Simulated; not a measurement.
The molecule SiF, multiplicity 2 (the spin of the measured ground state).

D_e counts from the fitted minimum to each atom's lowest state at the same level, without counterpoise.

Correlated levels freeze the cores.

The values were computed with an electronic-structure code (Gaussian basis) for Hartree–Fock, density functionals and correlated methods. Each number belongs to the level named beside it.

PBE/def2-TZVPP gives 607.5 kJ/mol for the bond energy D_e.

Task: How do the other levels lie against it? Give each less PBE: r2SCAN/def2-TZVPP, B3LYP/def2-TZVPP, wB97M-V/def2-TZVPP, B2PLYP/def2-TZVPP, CCSD(T)/def2-QZVPP.

Result: r2SCAN/def2-TZVPP -20.9; B3LYP/def2-TZVPP -19.6; wB97M-V/def2-TZVPP -11.0; B2PLYP/def2-TZVPP -19.8; CCSD(T)/def2-QZVPP -23.1 kJ/mol. 0 of 5 lie above PBE; the widest gap is to CCSD(T)/def2-QZVPP.

The program is a code for electronic structure.
